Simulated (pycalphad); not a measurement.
CALPHAD calculation (pycalphad, COST 507 light-alloy database (1999)), 1 atm. The database dates from 1999; later assessments differ in places, in temperatures and in the compounds included. Phase fractions are per mole of atoms. Kinetics are ignored, which matters at the lower temperatures.

Give the equilibrium state of Mn-1.405Mg (wt.%) at 400 K.


```
T = 400.00 K, P = 101325 Pa, N = 1 mol of atoms
G = -13317 J/mol, H = 2787 J/mol, S = 40.26 J/(mol K)  (SER reference)
chemical potentials (J/mol): Mn -13312, Mg -13466
phase             fraction      x(Mn)      x(Mg)
CBCC_A12            0.9688     1.0000    2.6e-10
HCP_A3              0.0312   1.71e-05     1.0000
```

Give the equilibrium state of Mn-1.405Mg (wt.%) at 1350 K.


```
T = 1350.00 K, P = 101325 Pa, N = 1 mol of atoms
G = -74920 J/mol, H = 38726 J/mol, S = 84.18 J/(mol K)  (SER reference)
chemical potentials (J/mol): Mn -74884, Mg -76063
phase             fraction      x(Mn)      x(Mg)
CUB_A13             0.9685     0.9988     0.0012
LIQUID              0.0315     0.0476     0.9524
```

HCP_A3 is hcp; CBCC_A12 is α-Mn; CUB_A13 is β-Mn.
